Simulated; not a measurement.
A set of cells, compared by their density of states at the Fermi level.

Cell A: AlRh (CsCl type, Pm-3m), 54 atoms in the cell, the relaxed perfect crystal repeated, atoms not moved again; this is a cell whose start was taken from, or built on, an entry of a structure database, and that this text hasn't matched to a measured one; spin state with PBE: run without spin, k-point mesh 4×4×4 on the run's own vectors.

Cell B: a supercell of 54 sites of AlRh (CsCl type, Pm-3m) with one empty Rh site amid 8 Al; the host is a cell whose start was taken from, or built on, an entry of a structure database, and that this text hasn't matched to a measured one; spin state with PBE: run without spin, k-point mesh 4×4×4.
```
CELL_PARAMETERS angstrom
      9.00580     0.00000     0.00000
      0.00000     9.00580     0.00000
      0.00000     0.00000     9.00580
ATOMIC_POSITIONS crystal
  Al 0.00644 0.00644 0.00644
  Al 0.00644 0.00644 0.32689
  Rh 0.16667 0.16667 0.50129
  Al 0.99996 0.99996 0.66667
  Rh 0.16667 0.16667 0.83204
  Al 0.00644 0.32689 0.00644
  Rh 0.16667 0.50129 0.16667
  Al 0.00644 0.32689 0.32689
  Rh 0.16667 0.49942 0.49942
  Al 0.99996 0.33337 0.66667
  Rh 0.16667 0.49942 0.83391
  Al 0.99996 0.66667 0.99996
  Rh 0.16667 0.83204 0.16667
  Al 0.99996 0.66667 0.33337
  Rh 0.16667 0.83391 0.49942
  Al 0.00039 0.66667 0.66667
  Rh 0.16667 0.83391 0.83391
  Al 0.32689 0.00644 0.00644
  Rh 0.50129 0.16667 0.16667
  Al 0.32689 0.00644 0.32689
  Rh 0.49942 0.16667 0.49942
  Al 0.33337 0.99996 0.66667
  Rh 0.49942 0.16667 0.83391
  Al 0.32689 0.32689 0.00644
  Rh 0.49942 0.49942 0.16667
  Al 0.32689 0.32689 0.32689
  Rh 0.49968 0.49968 0.49968
  Al 0.33337 0.33337 0.66667
  Rh 0.49968 0.49968 0.83366
  Al 0.33337 0.66667 0.99996
  Rh 0.49942 0.83391 0.16667
  Al 0.33337 0.66667 0.33337
  Rh 0.49968 0.83366 0.49968
  Al 0.33294 0.66667 0.66667
  Rh 0.49968 0.83366 0.83366
  Al 0.66667 0.99996 0.99996
  Rh 0.83204 0.16667 0.16667
  Al 0.66667 0.99996 0.33337
  Rh 0.83391 0.16667 0.49942
  Al 0.66667 0.00039 0.66667
  Rh 0.83391 0.16667 0.83391
  Al 0.66667 0.33337 0.99996
  Rh 0.83391 0.49942 0.16667
  Al 0.66667 0.33337 0.33337
  Rh 0.83366 0.49968 0.49968
  Al 0.66667 0.33294 0.66667
  Rh 0.83366 0.49968 0.83366
  Al 0.66667 0.66667 0.00039
  Rh 0.83391 0.83391 0.16667
  Al 0.66667 0.66667 0.33294
  Rh 0.83366 0.83366 0.49968
  Al 0.66667 0.66667 0.66667
  Rh 0.83366 0.83366 0.83366
```

Cell C: a supercell of 54 sites of AlRh (CsCl type, Pm-3m) with one empty Al site amid 8 Rh; the host is a cell whose start was taken from, or built on, an entry of a structure database, and that this text hasn't matched to a measured one; spin state with PBE: run without spin, k-point mesh 4×4×4.
```xyz
53
Lattice="9.0058 0.0000 0.0000 0.0000 9.0058 0.0000 0.0000 0.0000 9.0058" Properties=species:S:1:pos:R:3 pbc="T T T"
Rh     1.5047     1.5047     1.5047
Al     0.0000     0.0000     2.9444
Rh     1.4919     1.4919     4.5029
Al     0.0000     0.0000     6.0614
Rh     1.5047     1.5047     7.5011
Al     0.0000     2.9444     0.0000
Rh     1.4919     4.5029     1.4919
Al     0.0000     2.9889     2.9889
Rh     1.5009     4.5029     4.5029
Al     0.0000     2.9889     6.0169
Rh     1.4919     4.5029     7.5139
Al     0.0000     6.0614     0.0000
Rh     1.5047     7.5011     1.5047
Al     0.0000     6.0169     2.9889
Rh     1.4919     7.5139     4.5029
Al     0.0000     6.0169     6.0169
Rh     1.5047     7.5011     7.5011
Al     2.9444     0.0000     0.0000
Rh     4.5029     1.4919     1.4919
Al     2.9889     0.0000     2.9889
Rh     4.5029     1.5009     4.5029
Al     2.9889     0.0000     6.0169
Rh     4.5029     1.4919     7.5139
Al     2.9889     2.9889     0.0000
Rh     4.5029     4.5029     1.5009
Al     2.9863     2.9863     2.9863
Rh     4.5029     4.5029     4.5029
Al     2.9863     2.9863     6.0195
Rh     4.5029     4.5029     7.5049
Al     2.9889     6.0169     0.0000
Rh     4.5029     7.5139     1.4919
Al     2.9863     6.0195     2.9863
Rh     4.5029     7.5049     4.5029
Al     2.9863     6.0195     6.0195
Rh     4.5029     7.5139     7.5139
Al     6.0614     0.0000     0.0000
Rh     7.5011     1.5047     1.5047
Al     6.0169     0.0000     2.9889
Rh     7.5139     1.4919     4.5029
Al     6.0169     0.0000     6.0169
Rh     7.5011     1.5047     7.5011
Al     6.0169     2.9889     0.0000
Rh     7.5139     4.5029     1.4919
Al     6.0195     2.9863     2.9863
Rh     7.5049     4.5029     4.5029
Al     6.0195     2.9863     6.0195
Rh     7.5139     4.5029     7.5139
Al     6.0169     6.0169     0.0000
Rh     7.5011     7.5011     1.5047
Al     6.0195     6.0195     2.9863
Rh     7.5139     7.5139     4.5029
Al     6.0195     6.0195     6.0195
Rh     7.5011     7.5011     7.5011
```

All numbers come from an electronic-structure code, plane waves with PAW, the program's default PAW set, cutoff 500 eV. The structures are at rest with PBE, within the held lattices; other levels are single points on them. Neutral cells; Fermi-Dirac smearing of at most 0.10 eV in the solids, energies taken to zero width. The lattices are those relaxed with PBE, so at other levels the solids can be strained. Larger cells are relaxed from a start prepared with the learned potential CHGNet, on a coarser mesh till forces fall under 0.03 eV/Å, which some starts already meet. The structures are the rest points that the relaxations reached, not proven lowest. Values are for these cell sizes. The runs are scalar-relativistic, without spin-orbit coupling. A dispersion term ran beside these levels; it doesn't touch the electrons. Both spins, broadened by a Gaussian of 0.2 eV on the run's mesh.

Q: What does r2SCAN give for the density of states at the Fermi level of each cell (states/eV per atom)?

A: 
```csv
system,r2SCAN
A,0.29
B,0.26
C,0.17
```

With r2SCAN the value is lowest for C and highest for A.
